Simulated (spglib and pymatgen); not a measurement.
```cif
data_Cr4N12Zn8
_chemical_formula_sum 'Zn8 Cr4 N12'
_space_group_name_H-M_alt 'Cmc21'
_space_group_IT_number 36
_space_group_name_Hall 'C 2c -2'
_cell_length_a 9.50033
_cell_length_b 5.53550
_cell_length_c 5.17426
_cell_angle_alpha 90.000
_cell_angle_beta 90.000
_cell_angle_gamma 90.000
loop_
_atom_site_label
_atom_site_type_symbol
_atom_site_symmetry_multiplicity
_atom_site_Wyckoff_symbol
_atom_site_fract_x
_atom_site_fract_y
_atom_site_fract_z
_atom_site_occupancy
Zn1 Zn 8 b 0.16379 0.16603 0.02833 1
Cr1 Cr 4 a 0.00000 0.66645 0.04215 1
N1 N 8 b 0.34634 0.31717 0.13608 1
N2 N 4 a 0.00000 0.35953 0.18465 1
```

### Question
Do the factor-group analysis of the Γ-point phonons.

### Answer
Point group mm2, 12 atoms in the primitive cell, 36 modes. Γ = 10A1 + 8A2 + 8B1 + 10B2. Acoustic: A1 + B1 + B2. IR active: 9A1 + 7B1 + 9B2. Raman active: 9A1 + 8A2 + 7B1 + 9B2. Silent: none. (Labels as in phonopy's character tables, standard setting.)

Coordinates from mp-1029458 of the Materials Project (computed, not measured). By spglib and pymatgen, symprec 0.01 Å.
